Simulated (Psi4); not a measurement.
C₂H₂ (SMILES [C]=C), singlet, at a GFN2-xTB geometry; MP2/def2-SVPD (Psi4 1.11).

Psi4 was given this input:
```
memory 2 GB

molecule {
0 1
  C    -0.42358987    0.04211197    0.18653528
  C     0.74588654   -0.07415368   -0.32846431
  H    -0.65829888    0.73527653    0.98225098
  H    -1.27548111   -0.54302623   -0.13067682
}

set basis def2-svpd
set freeze_core true
set mp2_type conv
set scf_type pk
set puream true
set d_convergence 1e-8

energy('mp2')
print_variables()
```

The log (banner, timings and long lists left out):

```
   => Loading Basis Set <=

    Name: DEF2-SVPD
    Role: ORBITAL
    Keyword: BASIS

         ---------------------------------------------------------
                                   SCF
               by Justin Turney, Rob Parrish, Andy Simmonett
                          and Daniel G. A. Smith
                              RHF Reference
         ---------------------------------------------------------

  ==> Geometry <==

    Molecular point group: c1
    Full point group: C1

    Geometry (in Angstrom), charge = 0, multiplicity = 1:

       Center              X                  Y                   Z               Mass
    ------------   -----------------  -----------------  -----------------  -----------------
         C           -0.191783867607     0.510858836676    -0.000000000137    12.000000000000
         C            0.259189051846    -0.690407486226    -0.000000000137    12.000000000000
         H           -1.245636296476     0.751947948849    -0.000000000137     1.007825032230
         H            0.443054315475     1.385907061390     0.000000003399     1.007825032230

  Running in c1 symmetry.

  Rotational constants: A =     10.28205  B =      1.32457  C =      1.17341 [cm^-1]
  Rotational constants: A = 308248.19738  B =  39709.59420  C =  35177.86102 [MHz]
  Nuclear repulsion =   24.060529421083864

  Charge       = 0
  Multiplicity = 1
  Electrons    = 14
  Nalpha       = 7
  Nbeta        = 7

  ==> Algorithm <==

  SCF Algorithm Type is PK.
  DIIS enabled.
  MOM disabled.
  Fractional occupation disabled.
  Guess Type is SAD.
  Energy threshold   = 1.00e-08
  Density threshold  = 1.00e-08
  Integral threshold = 1.00e-12

  ==> Primary Basis <==

  Basis Set: DEF2-SVPD
    Blend: DEF2-SVPD
    Number of shells: 24
    Number of basis functions: 56
    Number of Cartesian functions: 60
    Spherical Harmonics?: true
    Max angular momentum: 2

  ==> Integral Setup <==

  Using in-core PK algorithm.
   Calculation information:
      Number of atoms:                   4
      Number of AO shells:              24
      Number of primitives:             40
      Number of atomic orbitals:        60
      Number of basis functions:        56

      Integral cutoff                 1.00e-12
      Number of threads:                 1

  Performing in-core PK
  Using 2548812 doubles for integral storage.
  We computed 45150 shell quartets total.
  Whereas there are 45150 unique shell quartets.

  ==> DiskJK: Disk-Based J/K Matrices <==

    J tasked:                  Yes
    K tasked:                  Yes
    wK tasked:                  No
    Schwarz Cutoff:          1E-12

  Minimum eigenvalue in the overlap matrix is 2.3837581332E-04.
  Reciprocal condition number of the overlap matrix is 3.6013103338E-05.
    Using symmetric orthogonalization.

  ==> Pre-Iterations <==

  SCF Guess: Superposition of Atomic Densities via on-the-fly atomic UHF (no occupation information).

   -------------------------
    Irrep   Nso     Nmo
   -------------------------
     A         56      56
   -------------------------
    Total      56      56
   -------------------------

  ==> Iterations <==

                        Total Energy        Delta E     RMS |[F,P]|

   @RHF iter SAD:   -75.87790995820913   -7.58779e+01   0.00000e+00
   @RHF iter   1:   -76.65806659755310   -7.80157e-01   4.18027e-03 ADIIS/DIIS
   @RHF iter   2:   -76.69928396373179   -4.12174e-02   1.47491e-03 ADIIS/DIIS
   @RHF iter   3:   -76.70460615872118   -5.32219e-03   4.78918e-04 ADIIS/DIIS
   @RHF iter   4:   -76.70609681537348   -1.49066e-03   1.79354e-04 ADIIS/DIIS
   @RHF iter   5:   -76.70621895057879   -1.22135e-04   6.53646e-05 DIIS
   @RHF iter   6:   -76.70624954682765   -3.05962e-05   2.47587e-05 DIIS
   @RHF iter   7:   -76.70625312640610   -3.57958e-06   4.57416e-06 DIIS
   @RHF iter   8:   -76.70625320898841   -8.25823e-08   3.94972e-07 DIIS
   @RHF iter   9:   -76.70625320946598   -4.77570e-10   5.30323e-08 DIIS
[...]
  @RHF Final Energy:   -76.70625320947909
    Total Energy =                        -76.7062532094790868
  DIE_IF_NOT_CONVERGED          => (empty)
[...]
  PARENT_SYMMETRY               => (empty)
  PCG_BETA_TYPE                 => (empty)
  PCG_CONVERGENCE               => (empty)
  PCG_MAXITER                   => (empty)
  PCM                           => (empty)
  PE                            => (empty)
  PRINT                         => (empty)
  PRINT_NOONS                   => (empty)
  PROPERTIES                    => (empty)
  PROPERTIES_ORIGIN             => (empty)
  PUREAM                        => TRUE            !
  QC_MODULE                     => (empty)
  RAS1                          => (empty)
  RAS2                          => (empty)
  RAS3                          => (empty)
  RAS4                          => (empty)
  RELATIVISTIC                  => (empty)
  RELAXED                       => (empty)
  REMP_A                        => (empty)
  RESTRICTED_DOCC               => (empty)
  RESTRICTED_UOCC               => (empty)
  RMS_MOGRAD_CONVERGENCE        => (empty)
  R_CONVERGENCE                 => (empty)
  SCF_TYPE                      => PK              !
  SCREENING                     => (empty)
  SCS_TYPE                      => (empty)
  SOCC                          => (empty)
  SOS_TYPE                      => (empty)
  SPIN_SCALE_TYPE               => NONE            !
  SS_SCALE                      => (empty)
  SYMMETRIZE                    => (empty)
  TPDM_ABCD_TYPE                => (empty)
  WFN                           => (empty)
  WFN_TYPE                      => OMP2            !
  WRITER_FILE_LABEL             => (empty)
  ZORA_BASIS_TOLERANCE          => (empty)
  ZORA_NR_DEBUG                 => (empty)
  ZORA_PRUNING_SCHEME           => (empty)
  ZORA_RADIAL_POINTS            => (empty)
  ZORA_SPHERICAL_POINTS         => (empty)

 ==============================================================================
 ==============================================================================
 ==============================================================================

                             MP2
                    Program Written by Ugur Bozkaya,
              Additional Contributions by J. P. Misiewicz

 ==============================================================================
 ==============================================================================
 ==============================================================================

	MO spaces per irreps...

	IRREP   FC    OCC   VIR  FV
	==============================
	   A     2     5    49    0
	==============================

	Cost of iabc is      0 MB
	Cost of abcd is     40 MB
	Switching to the incore algorithm for iabc..
	Switching to the incore algorithm for abcd..

	Computing MP2 energy using SCF MOs (Canonical MP2)...
	==============================================================================
	Nuclear Repulsion Energy (a.u.)    :    24.06052942108386
	SCF Energy (a.u.)                  :   -76.70625320947909
	REF Energy (a.u.)                  :   -76.70625320947909
	Alpha-Alpha Contribution (a.u.)    :    -0.02633467258564
	Alpha-Beta Contribution (a.u.)     :    -0.18695847830665
	Beta-Beta Contribution (a.u.)      :    -0.02633467258564
	Scaled_SS Correlation Energy (a.u.):    -0.01755644839042
	Scaled_OS Correlation Energy (a.u.):    -0.22435017396798
	SCS-MP2 Total Energy (a.u.)        :   -76.94815983183749
	SOS-MP2 Total Energy (a.u.)        :   -76.93060338344706
	SCSN-MP2 Total Energy (a.u.)       :   -76.79895125698053
	SCS-MP2-VDW Total Energy (a.u.)    :   -76.97189473429725
	SOS-PI-MP2 Total Energy (a.u.)     :   -76.96799507910839
	MP2 Correlation Energy (a.u.)      :    -0.23962782347792
	MP2 Total Energy (a.u.)            :   -76.94588103295700
	==============================================================================

  Variable Map:
  ----------------------------------------------------------------------------
[...]
  Array Variable Map:
  ----------------------------------------------------------------------------
[...]
[...]
```
